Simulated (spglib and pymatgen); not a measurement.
TmMn₁₂ in I4/mmm

Space group I4/mmm (No. 139); a = b = 8.296 Å, c = 4.625 Å, α = β = γ = 90.00°

```json
[
 {"atom": "Tm", "site": "2a", "symmetry": "4/mmm", "x": "0.0000", "y": "0.0000", "z": "0.0000"},
 {"atom": "Mn", "site": "8f", "symmetry": "..2/m", "x": "0.2500", "y": "0.2500", "z": "0.2500"},
 {"atom": "Mn", "site": "8i", "symmetry": "m2m.", "x": "0.0000", "y": "0.3616", "z": "0.0000"},
 {"atom": "Mn", "site": "8j", "symmetry": "m2m.", "x": "0.0000", "y": "0.2261", "z": "0.5000"}
]
```

In the conventional cell, repeated periodically, the Mn atom at (0.0000, 0.2261, 0.5000) of the first cell is removed; no atom relaxes.

What space group results, and how do the sites split?

Orthorhombic, point group mm2 (order 4, from 16), Pearson symbol oP25. Geometry alone; nothing is said of energy. Sites in one of the equivalent settings:

Space group Pmm2 (No. 25); a = 4.625 Å, b = 8.296 Å, c = 8.296 Å, α = 90.00°, β = 90.00°, γ = 90.00°

```json
[
 {"atom": "Tm", "site": "1a", "symmetry": "mm2", "x": "0.0000", "y": "0.0000", "z": "0.0000"},
 {"atom": "Mn", "site": "4i", "symmetry": "1", "x": "0.7500", "y": "0.7500", "z": "0.7500"},
 {"atom": "Mn", "site": "2h", "symmetry": "m..", "x": "0.5000", "y": "0.1384", "z": "0.5000"},
 {"atom": "Mn", "site": "1a", "symmetry": "mm2", "x": "0.0000", "y": "0.0000", "z": "0.3616"},
 {"atom": "Mn", "site": "1a", "symmetry": "mm2", "x": "0.0000", "y": "0.0000", "z": "0.6384"},
 {"atom": "Mn", "site": "2g", "symmetry": "m..", "x": "0.0000", "y": "0.2739", "z": "0.5000"},
 {"atom": "Mn", "site": "1c", "symmetry": "mm2", "x": "0.5000", "y": "0.0000", "z": "0.7739"},
 {"atom": "Tm", "site": "1d", "symmetry": "mm2", "x": "0.5000", "y": "0.5000", "z": "0.5000"},
 {"atom": "Mn", "site": "4i", "symmetry": "1", "x": "0.2500", "y": "0.2500", "z": "0.2500"},
 {"atom": "Mn", "site": "2g", "symmetry": "m..", "x": "0.0000", "y": "0.3616", "z": "0.0000"},
 {"atom": "Mn", "site": "1d", "symmetry": "mm2", "x": "0.5000", "y": "0.5000", "z": "0.8616"},
 {"atom": "Mn", "site": "1d", "symmetry": "mm2", "x": "0.5000", "y": "0.5000", "z": "0.1384"},
 {"atom": "Mn", "site": "2h", "symmetry": "m..", "x": "0.5000", "y": "0.2261", "z": "0.0000"},
 {"atom": "Mn", "site": "1b", "symmetry": "mm2", "x": "0.0000", "y": "0.5000", "z": "0.2739"},
 {"atom": "Mn", "site": "1b", "symmetry": "mm2", "x": "0.0000", "y": "0.5000", "z": "0.7261"}
]
```

The structure is the DFT-relaxed one (GGA, GGA+U or r2SCAN) of Materials Project entry mp-980811. Worked out with spglib and pymatgen to 0.01 Å.
